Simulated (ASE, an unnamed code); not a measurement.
A thermal frame of Li2O (antifluorite type), a model cell with F and charge-balancing vacancies on random sites, cell Li62O30F2, started from the crystal [in the CHGNet run: it stayed crystalline; mean temperature 681 K (target 700 K); density 1.82 g/cm³, volume +9 % from the start crystal's; mean pressure 1.0 GPa against a target of 0], from MD with the machine-learned potential CHGNet 0.3.0 in ASE at 700 K. Computed with PBE (plane waves, PAW; the unnamed code).

```yaml
plane_wave_cutoff: 420 eV
k-points: Γ only
Fermi-Dirac width: 0.060 eV
spin: not polarised; no spin-orbit coupling
```

A check of the k-sampling: on the last frame of the same run a denser mesh moved the PBE forces by 0.003 eV/Å rms, the static pressure by -0.02 GPa and the free energy by -2 meV/atom.

```xyz
94
Lattice="9.5224 0.0000 0.0000 0.0000 9.5224 0.0000 0.0000 0.0000 9.5224" Properties=species:S:1:pos:R:3:forces:R:3 pbc="T T T"
Li    1.5418    3.4306    3.3940  -1.289  -0.662  -0.101
Li    1.0704    0.9528    3.8528   0.352   0.554  -0.172
O     0.3460    0.1380    0.2423  -0.003  -1.071  -0.715
Li    1.5449    0.8978    1.4499  -0.546   2.279  -0.679
Li    1.8915    3.7247    1.1411  -0.783  -0.214  -0.314
O     0.0846    2.3312    2.4724  -0.077  -0.774   0.545
Li    4.1251    3.3104    1.2539   0.102  -0.055   0.082
Li    3.8258    0.8887    1.6563   0.538   1.255  -0.179
O     2.4974   -0.1118    2.4268   0.992  -1.367   0.793
Li    3.6726    1.0538    4.5824  -0.033   0.114  -0.519
Li    3.6315    3.6589    3.9783   0.653  -0.300  -0.709
O     2.7169    2.3084    0.1448   0.117   0.104  -0.157
Li    1.5338    3.6544    8.3581  -0.900  -0.809   0.237
Li    1.3009    1.3686    8.5502   0.230   0.206   0.796
O     0.0227   -0.1681    5.0226   0.611  -0.237  -0.505
Li    0.9359    1.0224    6.2301  -0.133   1.078  -0.709
Li    1.5958    3.7657    5.6369  -0.351  -1.361   0.819
O    -0.0319    2.4916    7.3291   1.234  -0.942   0.260
Li    3.6321    2.7808    6.3533  -0.931   0.047  -0.526
Li    5.7126    0.9972    6.2786   0.168   0.630   0.858
F     2.4569   -0.2755    7.4340  -0.377   0.579  -0.912
Li    4.1110    1.2725    8.7235  -0.009   0.725   0.004
Li    3.7873    3.5724    8.3704   0.362   0.166   0.646
O     2.3259    2.1256    4.8592   0.244   1.421   0.371
Li    1.8102    8.0757    3.5143  -0.702  -0.443   0.012
Li    1.2449    5.7736    3.7266   0.614  -0.089   0.075
O     0.3990    4.6624    0.1816  -0.165   0.499  -0.777
Li    1.4863    6.0518    1.5225   0.157  -0.575  -1.032
O     0.3508    6.9222    2.6350  -1.294   1.107  -0.113
Li    3.6792    8.2623    1.1703  -0.028  -0.610   0.039
Li    3.9208    5.7687    1.5776   0.042  -0.027  -0.433
O     2.6697    4.7876    2.4748  -0.065  -0.567   0.973
Li    3.6891    6.0631    3.7816   0.321  -0.362  -0.243
Li    4.0221    8.6412    3.4301  -0.203  -0.198   0.330
O     2.4756    7.0082    0.0302   0.415   1.299   0.870
Li    1.0885    8.2933    8.0912  -0.231  -0.335   1.335
Li    1.6174    5.8390    8.4811  -0.380  -0.092   0.064
O     0.2334    4.6404    4.7714  -0.069   1.043  -0.245
Li    1.3444    5.7978    6.0234   0.204   0.686   0.259
Li    1.4581    8.1913    5.8234  -0.510  -0.540  -0.214
O     0.2112    7.1179    6.9613   0.420  -0.442   0.917
Li    3.9572    8.0758    6.0466   0.337  -0.471  -0.175
Li    3.8204    5.2735    6.2038  -0.111   0.848  -0.274
O     2.5782    4.5111    7.2226  -0.156   0.310  -0.586
Li    3.9338    6.0749    8.8112  -0.307   0.186  -0.512
Li    3.7143    8.4955    8.4119   0.761  -1.023   0.545
O     2.6772    6.8883    4.9220  -0.981   1.291   0.747
Li    6.1576    3.7103    3.6132  -1.081  -0.284   0.190
O     4.9862    0.0351    0.2624   0.366  -0.948   0.581
Li    6.2965    1.0820    1.3616  -0.804   0.962   0.469
Li    6.5103    3.4812    1.4836  -0.465  -0.461  -0.900
O     5.2101    2.2115    2.6449  -0.041   0.427  -0.517
Li    8.8471    3.4076    1.0547   0.221  -0.460   0.445
Li    8.7978    0.9790    1.3253  -0.482   1.606   0.547
F     7.4411   -0.0569    2.4122  -0.061  -0.327   0.175
Li    8.2506    1.1245    3.7837   1.286  -0.341   0.547
Li    8.2553    3.3577    3.5588   1.424   0.089  -0.208
O     7.3480    2.1157    0.2305   1.244   1.516   1.207
Li    6.1876    3.5555    8.3837  -0.258  -0.554   0.371
Li    6.6448    0.9596    8.8222  -2.663  -0.272  -1.118
O     5.0459   -0.0717    4.9228   0.158  -0.782  -0.089
Li    6.1067    1.2650    3.9575  -0.790   0.230   0.097
Li    6.3134    3.5828    6.0080  -0.710  -0.773   0.146
O     4.9306    2.3944    7.3994   0.768  -0.245  -0.068
Li    8.6533    3.8343    5.8532  -0.201  -1.094   0.841
Li    8.0059    1.7376    6.5232   0.383  -0.947   0.467
O     7.2410    0.1072    7.4412   0.588  -0.688  -0.681
Li    8.5326    1.0501    8.6589   0.869   0.149  -0.544
Li    8.7359    3.8087    8.3120  -0.442  -0.025   0.012
O     7.3999    2.2423    4.9912  -1.087   1.469  -1.428
Li    6.0808    8.1373    3.8944  -0.152   0.267   0.094
Li    5.9313    5.9796    3.8342   0.343  -0.018  -0.942
O     4.9687    4.7404    0.0896   0.105  -0.179   0.884
Li    6.2367    6.0124    1.3232  -0.209  -0.592   0.509
Li    6.0582    8.3646    1.3335  -0.070  -0.685   0.484
O     4.8990    7.2290    2.6283   0.366  -0.018  -0.853
Li   10.8917    8.4088    1.1198   0.426  -0.894  -0.188
Li    8.5303    5.8822    1.4066   0.658  -0.664  -0.255
O     7.2398    4.8435    2.4357   0.389  -0.661   1.132
Li    8.4098    5.7797    3.5706   0.048  -0.878   0.389
Li    8.6595    7.7418    3.9041   0.530   1.407   0.756
O     7.4990    6.9842    0.4862  -0.778   1.503  -1.159
Li    6.3940    8.2032    8.7342  -0.132  -0.015  -0.900
Li    6.0480    5.8618    8.6023   0.702  -0.085  -0.642
O     4.9277    4.7771    4.7452   0.304  -0.565   0.797
Li    6.0440    5.7550    5.9964   0.437   0.766   0.667
Li    6.4901    8.4769    6.2294  -0.887  -0.707  -0.169
O     5.0277    7.1809    7.7247  -0.077   0.273  -1.077
Li    8.6099    8.4884    6.4559   0.227   0.772  -0.135
Li    8.5019    6.1440    6.1231  -0.736  -0.469  -0.547
O     7.1962    4.6762    7.2455   0.884   0.777  -0.344
Li    8.6410    6.3331    8.4536  -0.109   0.057   0.514
Li    8.6708    8.2493   10.8934  -0.138  -0.589  -0.543
O     7.0724    6.9998    4.8911   1.408   0.089   0.212
```

- free energy on this k-sampling (the code's own zero, frozen cores included): -31415.5 eV
- static pressure (no kinetic part): -0.75 GPa
- rms force component: 0.680 eV/Å
- largest force: 2.90 eV/Å on atom 60
- Kohn-Sham gap at the supercell's Γ point: 3.78 eV

Static stress tensor (GPa, compression positive):
```
-0.77  -0.10  -0.42
-0.10  -0.83   0.29
-0.42   0.29  -0.65
```
